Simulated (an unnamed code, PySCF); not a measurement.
This singlet lies 1.76 eV below the relaxed triplet at the level frozen-core CCSD(T)/aug-cc-pVTZ // PBE0-D3(BJ)/def2-TZVPD (unnamed code).

Cartesian coordinates (Å):
```xyz
4

F      1.4793    -0.7750    -0.1104
Al     1.0567     0.8910     0.0189
S     -1.3112     0.6112     0.0934
H     -1.2248    -0.7273    -0.0019
```
Charge -1, spin multiplicity 1.

Task: Give the total energy and HOMO at the level PBE0-D3(BJ)/def2-TZVPD (PySCF).

Result: 
```yaml
total_energy: -740.9349 Ha
HOMO: -0.48 eV
```
